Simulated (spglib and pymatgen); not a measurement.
**LiNbF6 structure problem**

A powder of LiNbF6 is trigonal.

Simulated powder pattern, Cu Kα, λ = 1.54184 Å (kinematic, ideal powder, no thermal factors, no anomalous dispersion; the 18 strongest lines at most, above 1 %, up to 2θ = 90°):

```tsv
2θ (°)	I/Imax (%)
19.48	33
21.08	80
23.94	100
33.11	20
38.70	15
40.45	54
41.30	12
49.01	20
51.11	6.3
53.89	32
55.28	12
56.60	13
61.70	9.2
62.95	13
65.36	7.7
66.58	6.3
72.36	8.1
79.22	8.1
```

Question: Assign Miller indices and find the cell.

Answer: Centring R, a = b = 5.1146 Å, c = 13.6710 Å, α = β = 90.00°, γ = 120.00°. Lines: 19.48° (0003), 21.08° (1 0 -1 1), 23.94° (0 1 -1 2), 33.11° (1 0 -1 4), 38.70° (0 1 -1 5), 40.45° (1 1 -2 3), 41.30° (0 2 -2 1), 49.01° (0 2 -2 4), 51.11° (1 0 -1 7), 53.89° (1 1 -2 6)+(2 -1 -1 6), 55.28° (2 1 -3 1)+(3 -1 -2 1), 56.60° (1 2 -3 2)+(3 -2 -1 2), 61.70° (2 1 -3 4)+(3 -1 -2 4), 62.95° (3 0 -3 0), 65.36° (1 2 -3 5)+(3 -2 -1 5), 66.58° (0 3 -3 3)+(3 0 -3 3), 72.36° (2 -1 -1 9)+(1 1 -2 9), 79.22° (3 1 -4 2)+(4 -1 -3 2). The structure behind the pattern has space group R-3, hexagonal axes (No. 148); the lines alone need not fix it.

Structure: Materials Project mp-1078799, relaxed with DFT. Analysis: spglib and pymatgen, 0.01 Å.
